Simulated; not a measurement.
A geometry optimisation was started from the structure below. Si(Me)(OMe)3, multiplicity 3.

```xyz
20

C     -2.3660    -1.2715    -0.5130
O     -1.5104    -0.2243    -0.6373
Si     0.0155    -0.0134    -0.0536
C      0.0394     0.0125     1.8045
O      0.6104     1.3424    -0.6838
C      0.0756     2.6738    -0.6454
O      0.8911    -1.2099    -0.6915
C      2.2981    -1.4552    -0.5058
H     -1.9010    -2.1711    -0.9615
H     -2.5881    -1.4222     0.5306
H     -3.2636    -1.0806    -1.0919
H     -0.6812     0.7963     2.2443
H      1.0010     0.2489     2.2362
H     -0.3116    -0.8770     2.2866
H     -0.9037     2.6980    -1.0292
H      0.7145     3.3220    -1.1875
H      0.0033     2.9957     0.3980
H      2.8125    -0.5581    -0.9598
H      2.4959    -2.3164    -1.0851
H      2.5683    -1.4899     0.5451
```
Charge 0, spin multiplicity 3.

Level of theory: PBE0/def2-SVP, unrestricted.

After 88 energy evaluations the energy has fallen by 102.2 kcal/mol and it ends as a complex of C3H9O3Si + CH3 (closest contact H10···H13 2.9 Å). Against the intended bonding: No longer counted as bonds: Si3–C4 (1.86 → 4.17 Å). The end point (C1): very flat minimum (lowest mode 17 cm⁻¹; its symmetry is not resolved).

Final geometry:
```xyz
20

C     -2.1543    -1.0675    -0.4469
O     -1.2524    -0.0655    -0.8360
Si     0.3389     0.0580    -0.3935
C     -1.1237    -0.1213     3.5087
O      0.9889     1.3429    -1.2127
C      0.4619     2.6403    -1.2870
O      1.1295    -1.3057    -0.9030
C      2.5187    -1.4848    -0.9757
H     -1.8064    -2.0691    -0.7526
H     -2.3171    -1.0745     0.6459
H     -3.1217    -0.8740    -0.9345
H     -1.8493     0.6291     3.8252
H     -0.5436     0.0295     2.5951
H     -0.9559    -1.0075     4.1220
H     -0.6034     2.6331    -1.5741
H      1.0234     3.2023    -2.0487
H      0.5592     3.1787    -0.3272
H      3.0093    -0.6581    -1.5171
H      2.7220    -2.4225    -1.5147
H      2.9761    -1.5632     0.0268
```

At this level the state lies 97.0 kcal/mol above the end found at multiplicity 1. At the end point <S²> = 2.01. Which piece holds the spin is not read from the run. Distances between the pieces and their soft modes are only loosely converged. Bonds are judged by distance (1.2 times the sum of covalent radii, 1.32 for bridging hydrogen, 1.5 where pieces are held stiffly; atoms across a flat four-ring of two O, N, S or halogen bridges, and doubly bridged s-block atoms, are not joined).
